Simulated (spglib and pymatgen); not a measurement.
Space group Fd-3m, origin choice 1 (No. 227); a = 9.6028 Å, b = 9.6028 Å, c = 9.6028 Å, α = 90.00°, β = 90.00°, γ = 90.00°

```json
[
 {"atom": "Rb", "site": "8b", "symmetry": "-43m", "x": "0.5000", "y": "0.5000", "z": "0.5000"},
 {"atom": "Bi", "site": "16c", "symmetry": ".-3m", "x": "0.1250", "y": "0.1250", "z": "0.1250"}
]
```

All Bi atoms are moved by 0.15 Å along [010], the rest is kept.

### Question
Give the symmetry of the changed crystal and its independent sites.

### Answer
Tetragonal, point group 4mm (order 8, from 48), Pearson symbol tI12. Geometry alone; nothing is said of energy. Sites in one of the equivalent settings:

Space group I4₁md (No. 109); a = 6.7902 Å, b = 6.7902 Å, c = 9.6028 Å, α = 90.00°, β = 90.00°, γ = 90.00°

| atom | site | symmetry | x | y | z |
|---|---|---|---|---|---|
| Rb | 4a | 2mm. | 0.0000 | 0.0000 | 0.2500 |
| Bi | 8b | .m. | 0.2500 | 0.0000 | 0.6406 |

Structure: Materials Project mp-23253, relaxed with DFT. (spglib and pymatgen; tolerance 0.01 Å.)
